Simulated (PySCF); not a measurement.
Members of the series Al-XY, Y = fluoro; each row names its spin state. All species are isolated molecules in the gas phase. One relaxed conformer stands for each flexible species; it need not be the lowest. Strings in code marks are SMILES.

Method: PBE0-D3(BJ)/def2-TZVPD run with PySCF. 

```
species                                                                               HOMO (eV)
------------------------------------------------------------------------------------  ---------
X = fluoro, multiplicity 1 (`[Al-]([F])[F]` (lower singlet))                              -0.26
X = chloro, multiplicity 1 (`[F][Al-][Cl]` (lower singlet))                               -0.67
X = hydroxy, multiplicity 1 (`[OH][Al-][F]` (lower singlet; H–O–Al–F torsion 0°))         -0.11
X = silyl, multiplicity 1 (`[Al-]([F])[SiH3]` (lower singlet))                            -0.27
X = cyano, multiplicity 1 (`[Al-]([F])[C]#N` (lower singlet))                             -0.79
X = mercapto, multiplicity 1 (`[F][Al-][SH]` (lower singlet; F–Al–S–H torsion 0°))        -0.48
X = formyl, multiplicity 1 (`[F][Al-][CH]=O` (lower singlet; O–C–Al–F torsion 115°))      -0.07
X = isocyano, multiplicity 1 (`[N+]([Al-][F])#[C-]` (lower singlet))                      -0.84
```
